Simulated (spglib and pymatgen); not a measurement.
This cell was written in a non-standard basis with a shifted origin.

```cif
data_Ir4La2Si4
_chemical_formula_sum 'Ir4 La2 Si4'
_space_group_name_H-M_alt 'P 1'
_space_group_IT_number 1
_cell_length_a 4.20753
_cell_length_b 10.80945
_cell_length_c 10.80945
_cell_angle_alpha 148.048
_cell_angle_beta 90.000
_cell_angle_gamma 112.907
loop_
_space_group_symop_operation_xyz
  'x, y, z'
loop_
_atom_site_label
_atom_site_type_symbol
_atom_site_fract_x
_atom_site_fract_y
_atom_site_fract_z
_atom_site_occupancy
Ir1 Ir 0.97451 0.07291 0.81408 1
Ir2 Ir 0.97451 0.57291 0.31408 1
Ir3 Ir 0.10078 0.19918 0.31408 1
Ir4 Ir 0.84824 0.44664 0.81408 1
La1 La 0.21807 0.81647 0.81408 1
La2 La 0.73095 0.82935 0.31408 1
Si1 Si 0.47451 0.07291 0.31408 1
Si2 Si 0.47451 0.57291 0.81408 1
Si3 Si 0.34702 0.44542 0.31408 1
Si4 Si 0.60200 0.20040 0.81408 1
```

Q: Reduce this cell to its standard setting and name the space group.

A: Tetragonal, point group 4/mmm, Pearson symbol tP10; the primitive cell holds 10 atoms. Sites, in one of the equivalent choices of origin:

Space group P4/nmm, origin choice 1 (No. 129); a = 4.208 Å, b = 4.208 Å, c = 9.957 Å, α = 90.00°, β = 90.00°, γ = 90.00°

```
atom  site  symmetry       x       y       z
----  ----  --------  ------  ------  ------
La      2c       4mm  0.0000  0.5000  0.2564
Si      2c       4mm  0.5000  0.0000  0.1275
Si      2b      -4m2  0.5000  0.5000  0.5000
Ir      2c       4mm  0.5000  0.0000  0.3737
Ir      2a      -4m2  0.0000  0.0000  0.0000
```

Coordinates from mp-10152 of the Materials Project (computed, not measured). Worked out with spglib and pymatgen to 0.01 Å.
